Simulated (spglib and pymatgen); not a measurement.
```
CELL_PARAMETERS angstrom
      0.00000     6.21740     6.21740
      6.21740     0.00000     6.21740
      6.21740     6.21740     0.00000
ATOMIC_POSITIONS crystal
  Hf 0.12500 0.62500 0.62500
  Hf 0.62500 0.62500 0.12500
  Hf 0.62500 0.12500 0.62500
  Hf 0.62500 0.62500 0.62500
  Hf 0.81397 0.81397 0.18603
  Hf 0.06397 0.06397 0.43603
  Hf 0.18603 0.18603 0.81397
  Hf 0.43603 0.43603 0.06397
  Hf 0.18603 0.81397 0.81397
  Hf 0.43603 0.06397 0.06397
  Hf 0.81397 0.18603 0.18603
  Hf 0.06397 0.43603 0.43603
  Hf 0.81397 0.18603 0.81397
  Hf 0.06397 0.43603 0.06397
  Hf 0.18603 0.81397 0.18603
  Hf 0.43603 0.06397 0.43603
  Pd 0.77801 0.40733 0.40733
  Pd 0.84267 0.84267 0.47199
  Pd 0.40733 0.77801 0.40733
  Pd 0.84267 0.84267 0.84267
  Pd 0.40733 0.40733 0.40733
  Pd 0.84267 0.47199 0.84267
  Pd 0.40733 0.40733 0.77801
  Pd 0.47199 0.84267 0.84267
```

### Question
Give the reciprocal lattice vectors (with 2π) and the volume of the Brillouin zone.

### Answer
rows in 1/Å:
```
-0.5053   0.5053   0.5053
 0.5053  -0.5053   0.5053
 0.5053   0.5053  -0.5053
```

Zone volume 0.5160 Å⁻³.

### Question
How many irreducible k-points remain of a Γ-centred 6×6×6 mesh, with time reversal?

### Answer
16 of 216.

### Question
Which high-symmetry points and path would a band plot use?

### Answer
One answer among several that fit: the path of Hinuma et al. (seekpath, lattice type cF2): Γ–X, X–U, K–Γ, Γ–L, L–W, W–X.

| point | k1 | k2 | k3 |
|---|---|---|---|
| Γ | 0.0000 | 0.0000 | 0.0000 |
| X | 0.5000 | 0.0000 | 0.5000 |
| U | 0.6250 | 0.2500 | 0.6250 |
| K | 0.3750 | 0.3750 | 0.7500 |
| L | 0.5000 | 0.5000 | 0.5000 |
| W | 0.5000 | 0.2500 | 0.7500 |

Structure: Materials Project mp-1190654, relaxed with DFT. Worked out with spglib and pymatgen to 0.01 Å.
